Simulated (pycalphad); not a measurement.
Computed with pycalphad from the COST 507 light-alloy database (1999), at 1 atm. These are 1990s assessments: newer ones move some temperatures and phases. Amounts are mole fractions of atoms. Diffusion is slow at the low end, where real alloys seldom reach equilibrium.

Task: Give the equilibrium state of Mg-0.9862Cu-1.311Al (wt.%) at 177 °C.

Result: 
```
T = 450.00 K, P = 101325 Pa, N = 1 mol of atoms
G = -15851 J/mol, H = 3685 J/mol, S = 43.41 J/(mol K)  (SER reference)
chemical potentials (J/mol): Mg -15567, Cu -57923, Al -25941
phase             fraction      x(Mg)      x(Cu)      x(Al)
HCP_A3              0.9808     0.9963   3.69e-08     0.0037
QPHASE              0.0174     0.3750     0.1875     0.4375
LAVES_C36           0.0017     0.3333     0.3070     0.3597
```

Task: Give the equilibrium state of Mg-0.9862Cu-1.311Al (wt.%) at 102 °C.

Result: 
```
T = 375.00 K, P = 101325 Pa, N = 1 mol of atoms
G = -12773 J/mol, H = 1699 J/mol, S = 38.59 J/(mol K)  (SER reference)
chemical potentials (J/mol): Mg -12492, Cu -62441, Al -20149
phase             fraction      x(Mg)      x(Cu)      x(Al)
HCP_A3              0.9797     0.9969   9.81e-11     0.0031
QPHASE              0.0203     0.3750     0.1875     0.4375
```

Database names, with the compositions (at.%) that they take in these runs: LAVES_C36: Al 33-36 Cu 31-34 Mg 33; QPHASE: Al 44 Mg 38 Cu 19. HCP_A3 is hcp.
